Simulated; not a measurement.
# Worked example: self-consistent single point of TaAs (I4_1md, 4 atoms in the cell) in the unnamed code

Method: PBE, PAW files (plane waves; the unnamed code).

Input:

Input for a build of the unnamed code from before 0.2:
```yaml
crystal:
  lattice:
    - [-1.74368200, 1.74368200, 5.94246300]
    - [1.74368200, -1.74368200, 5.94246300]
    - [1.74368200, 1.74368200, -5.94246300]
  atoms:
    - { symbol: Ta, position: [0.49997000, 0.99997000, 0.50000000] }
    - { symbol: Ta, position: [0.74997000, 0.74997000, 0.00000000] }
    - { symbol: As, position: [0.08263000, 0.58263000, 0.50000000] }
    - { symbol: As, position: [0.33263000, 0.33263000, 0.00000000] }
basis:
  ecutwfc: 420.0 eV
kpoints:
  mp_grid: { grid: [8, 8, 8] }
hamiltonian:
  xc: pbe
  pseudopotentials: { paw: { folder: ./paw }, kind: paw }
scf:
  occupations: { method: fermi_dirac, width: 0.136 eV }
output:
  forces: true
  eigenvalues: true
  stress: true
```

The program printed (abridged):

```
WARN dft: RAYON_NUM_THREADS=1 ignored (pool sized by the plan → 1); use --threads N
basis.fft_grid_basis auto: the FFT boxes are laid along the combinations [[1, 0, 1], [0, 1, 1], [0, 0, 1]] of the cell's own vectors, 3.487, 3.487 and 6.434 Å …
scf.n_bands auto-derived: 35 (N_el = 56.0; filled up to band 28; 34 by the electrons, moments and atoms)
Pseudopotentials: kind: paw
Pseudopotential: Ta, paw, valence charge 13
Pseudopotential: As, paw, valence charge 15
Crystal: 4 atoms, lattice volume = 72.270 Å³
Basis set: ecut = 420 eV, 1403 PW (Γ), FFT grids on a1+a3, a2+a3, a3, exchange–correlation on 48×48×90 points (8 copies of the dense FFT grid, shifted against one another)
Bands: 35, of which v1, the nominal top of the filled ones, is band 28 counted from 1 (27 counted from 0)
Symmetry: 8 space group operations
Space group: I41md (ITA 109), of the structure as read, at distance tolerance 4.2e-5 Å
k-points: 59 of 512 (time reversal used)
Initial density: superposition of atomic densities (chi_scale 0.1, normalization cell, long waves kept (reshape's long-wave potential 0.00 eV rms))
Initial wavefunctions: pseudopotential atomic-orbital guess
Eigensolver: davidson
Functional: x = pbe(κ = 0.804, μ = 0.2195149727645171), c = pbe(β = 0.06672455060314922)
SCF iter   1: F=—  HF=-29581.342302 eV  |F-HF|=—  |Δ(HF+E_count)|=         —  Δρ=4.17e-2  dr2=1.41e0  ethr=3.10e-3  ⟨swp⟩=5.1  Hψ=7104  notcnv=0
all-band conjugate gradients solve this SCF's bands
preconditioner: auto → Kerker (q_TF=auto, 2.615 Å⁻¹)
SCF iter   2: F=—  HF=-29581.073210 eV  |F-HF|=—  |Δ(HF+E_count)|=   2.69e-1  Δρ=2.52e-2  dr2=5.01e-1  ethr=2.52e-3  ⟨swp⟩=2.0  Hψ=2880  notcnv=0
SCF iter   3: F=—  HF=-29580.935085 eV  |F-HF|=—  |Δ(HF+E_count)|=   1.38e-1  Δρ=4.50e-3  dr2=1.75e-2  ethr=8.95e-4  ⟨swp⟩=2.1  Hψ=3920  notcnv=0
SCF iter   4: F=—  HF=-29580.921974 eV  |F-HF|=—  |Δ(HF+E_count)|=   1.31e-2  Δρ=1.84e-3  dr2=3.01e-3  ethr=3.13e-5  ⟨swp⟩=2.0  Hψ=3985  notcnv=0
SCF iter   5: F=—  HF=-29580.922190 eV  |F-HF|=—  |Δ(HF+E_count)|=   2.16e-4  Δρ=5.03e-4  dr2=2.45e-4  ethr=5.37e-6  ⟨swp⟩=2.1  Hψ=2758  notcnv=0
SCF iter   6: F=—  HF=-29580.922186 eV  |F-HF|=—  |Δ(HF+E_count)|=   3.96e-6  Δρ=1.19e-4  dr2=1.23e-5  ethr=4.37e-7  ⟨swp⟩=2.0  Hψ=2653  notcnv=0
SCF iter   7: F=—  HF=-29580.922176 eV  |F-HF|=—  |Δ(HF+E_count)|=   1.01e-5  Δρ=3.06e-5  dr2=6.39e-7  ethr=2.19e-8  ⟨swp⟩=2.0  Hψ=3603  notcnv=0
SCF iter   8: F=-29580.922176 eV  HF=-29580.922176 eV  |F-HF|=9.00e-9  |Δ(HF+E_count)|=   5.79e-8  Δρ=4.97e-6  dr2=2.31e-8  ethr=1.79e-10  ⟨swp⟩=5.2  Hψ=8839  notcnv=0
SCF 1 converged in 8 iterations: F = -29580.922176 eV  dr2 = 2.31e-8
SCF converged after 8 iterations
Free energy (F): -29580.922176 eV
Harris-Foulkes:  -29580.922176 eV  (|F-HF|=9.00e-9)
Internal energy: -29580.866038 eV  (E = F + TS)
E sigma→0 (E₀):  -29580.894107 eV
Entropy (-TS):   -0.056138 eV (-14.035 meV/atom)
Fermi energy:    15.899809 eV
--- Per-component energies (eV) ---
  E_band       = -614.133971
  E_kinetic    = 981.444113
  E_local      = -4683.429069  (includes V_loc(G=0)·N_el)
  E_nonlocal   = -808.051018
  E_hartree    = 2472.378683
  E_xc         = -784.096710
  E_vxc        = -616.214783  (∫ρ·V_xc dr)
  E_paw        = -20637.354285  (= ΣΔE_a)
  E_vpaw       = -432.636697  (= ΣTr[D̂ρ^β])
  E_aug_tail   = 0.000194  (compensation charges beyond the density's cutoff)
  E_ewald      = -6121.757946
  E_smearing   = -0.056138  (= −TS)
  E_closure    = 0.000000  (closes the sum)
  Σ components = -29580.922176   (vs F -29580.922176, Δ=0.00e0)
--- Forces (eV/Å), atoms counted from 1 ---
  atom   1  Ta     0.00000000     0.00000000     0.00688138
  atom   2  Ta    -0.00000000    -0.00000000     0.00688138
  atom   3  As     0.00000000    -0.00000000    -0.00688409
  atom   4  As    -0.00000000    -0.00000000    -0.00688409
  max |Σ_I F_I| component: 5.42e-6 eV/Å
--- Stress (GPa, compression-positive) ---
       -4.232732       0.000000      -0.000000
        0.000000      -4.232732       0.000000
       -0.000000      -0.000000      -4.223662
  P = ⅓ Tr σ = -4.2297 GPa (-42.297 kbar)
  The stress holds the Pulay correction. Without it, at fixed plane waves, as pw.x and ABINIT print it: P = -4.2622 GPa
--- Band table (eV; the first three rows and the last of 59) ---
  k-point 0: bands = ["-52.5126", "-52.5045", "-19.8138", "-19.8138", "-19.7864", "-19.7818", "-19.7717", "-19.7717", "-19.7715", "-19.7701", "-19.7678", "-19.7610", "-19.0434", "-18.9999", "-18.9999", "-18.8850", "-18.8850", "-18.8325", "2.1760", [...]
  k-point 1: bands = ["-52.5113", "-52.5038", "-19.8195", "-19.8149", "-19.7868", "-19.7804", "-19.7802", "-19.7779", "-19.7696", "-19.7674", "-19.7625", "-19.7606", "-19.0349", "-19.0152", "-19.0127", "-18.9050", "-18.8936", "-18.8313", "2.5609", [...]
  k-point 2: bands = ["-52.5079", "-52.5022", "-19.8316", "-19.8114", "-19.7978", "-19.7971", "-19.7805", "-19.7764", "-19.7663", "-19.7659", "-19.7584", "-19.7579", "-19.0742", "-19.0471", "-18.9812", "-18.9478", "-18.9185", "-18.8315", "3.5225", [...]
  k-point 58: bands = ["-52.5085", "-52.5085", "-19.8195", "-19.8195", "-19.7817", "-19.7817", "-19.7708", "-19.7708", "-19.7674", "-19.7674", "-19.7644", "-19.7644", "-19.0119", "-19.0119", "-18.9385", "-18.9385", "-18.8745", "-18.8745", "3.1227", [...]
```

The run converged in 8 iterations.

The starting cell comes from a database of computed structures (which also holds hypothetical and non-ambient phases and stackings), without a prior relaxation at this level. Its lattice was rescaled by a random factor within 2.5 % of one. Spin-orbit coupling is off. Spin polarisation is off. With a pressure of about -4 GPa the cell is away from its equilibrium volume at this level. The unnamed code's pressure includes its estimate of the finite-basis (Pulay) stress.
